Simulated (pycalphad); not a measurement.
Computed with pycalphad from the COST 507 light-alloy database (1999), at 1 atm. These are 1990s assessments: newer ones move some temperatures and phases. Phase fractions are per mole of atoms.

Problem. Compare equilibrium and Scheil-Gulliver solidification of Al-29.42Sn-0.7077Zn (wt.%).

Solution. Both start at the liquidus, 891 K. In full equilibrium the last liquid goes at 499 K (range 392 K), and at 475 K the alloy holds fcc + bct (Sn). With no diffusion in the solid (Scheil-Gulliver, steps of 2 K) the liquid lasts to an invariant point at 471 K (range 420 K), where the last 0.01 of it freezes; the solid then holds fcc 0.91, bct (Sn) 0.09, hcp (Zn) under 0.01.

```tsv
last step ahead of the change, T (K)	liquid left there	liquid composition there (wt.%)	solids forming below it
891	1.00	29.4 Sn, 0.71 Zn	fcc
497	0.09	98.4 Sn, 1.2 Zn	bct (Sn) + fcc
471	0.01	91.8 Sn, 7.9 Zn	bct (Sn) + fcc + hcp (Zn)
```
Solids once formed stay as they are in this model, so peritectic reactions do not proceed; the changes are located to one step.
